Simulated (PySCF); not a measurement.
Gas-phase reaction: 4 I2 + Al2H6 → 2 AlI + 6 HI

Computed with PySCF and rigid-rotor harmonic-oscillator thermochemistry at 1 bar. † marks an energy on the PBE0/def2-TZVP geometry and frequencies; other levels use their own. MP2 and CCSD(T) freeze the core. All species are closed-shell singlets. B3LYP is the form with VWN-RPA correlation. I: scalar-relativistic def2 core potential, no spin-orbit coupling. Al2H6: computed as isolated molecules; such fragments, hydroxides, amides, oligomers or adducts are transient or little studied in the gas. MP2 isn't extrapolated to the basis-set limit; its ΔH°(298 K) is -145.0 kJ in def2-SVP and -118.4 kJ in def2-TZVPP. CCSD(T) isn't extrapolated to the basis-set limit; its ΔH°(298 K) is -162.7 kJ in def2-SVP and -132.6 kJ in def2-TZVPP. The harmonic model lacks anharmonicity and excited electronic states, which grow with temperature; levels with a mode under 35 cm⁻¹ are left out.

ΔH° and ΔS° at 298 K: B3LYP/def2-TZVP† -83 kJ, 419 J/K; BLYP/def2-TZVP† -91 kJ, 419 J/K; CCSD(T)/def2-TZVPP† -133 kJ, 419 J/K; HF/def2-TZVP† -130 kJ, 419 J/K; MP2/def2-TZVPP† -118 kJ, 419 J/K; PBE0/def2-TZVP -63 kJ, 419 J/K.

Problem. With the heat capacities included, give log10 K (1 bar) at 500, 600, 800, 1600, 2000 K from B3LYP/def2-TZVP†, BLYP/def2-TZVP†, CCSD(T)/def2-TZVPP†, HF/def2-TZVP†, MP2/def2-TZVPP†, PBE0/def2-TZVP.

Solution. 
```csv
T (K),B3LYP/def2-TZVP†,BLYP/def2-TZVP†,CCSD(T)/def2-TZVPP†,HF/def2-TZVP†,MP2/def2-TZVPP†,PBE0/def2-TZVP
500,30.6,31.4,35.8,35.5,34.3,28.5
600,29.1,29.8,33.4,33.3,32.2,27.4
800,27.3,27.8,30.5,30.3,29.6,25.9
1600,24.0,24.3,25.6,25.6,25.2,23.4
2000,23.2,23.4,24.5,24.5,24.2,22.7
```
